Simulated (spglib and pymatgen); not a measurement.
Space group I-42m (No. 121); a = b = 6.279 Å, c = 12.974 Å, α = β = γ = 90.00°

```tsv
atom	site	symmetry	x	y	z
Mn	2a	-42m	0.0000	0.0000	0.0000
Ag	4d	-4..	0.0000	0.5000	0.2500
Ge	2b	-42m	0.0000	0.0000	0.5000
Te	8i	..m	0.2448	0.2448	0.3803
```

In the conventional cell, repeated periodically, the Te atom at (0.2448, 0.2448, 0.3803) of the first cell is removed; no atom relaxes.

Question: What space group results, and how do the sites split?

Answer: Monoclinic, point group m (order 2, from 8), Pearson symbol mS30. Sites in one of the equivalent settings:

Space group Cm (No. 8); a = b = 8.880 Å, c = 12.974 Å, α = β = γ = 90.00°

```tsv
atom	site	symmetry	x	y	z
Mn	2a	m	0.0000	0.0000	0.0000
Ag	4b	1	0.2500	0.2500	0.2500
Ge	2a	m	0.0000	0.5000	0.0000
Te	4b	1	0.0000	0.2552	0.1197
Te	2a	m	0.2552	0.5000	0.3803
Mn	2a	m	0.0000	0.5000	0.5000
Ag	4b	1	0.7500	0.7500	0.7500
Ge	2a	m	0.5000	0.5000	0.5000
Te	4b	1	0.0000	0.2448	0.6197
Te	2a	m	0.2552	0.0000	0.8803
Te	2a	m	0.2448	0.5000	0.8803
```

The structure is the DFT-relaxed one (GGA, GGA+U or r2SCAN) of Materials Project entry mp-1025568. (spglib and pymatgen; tolerance 0.01 Å.)
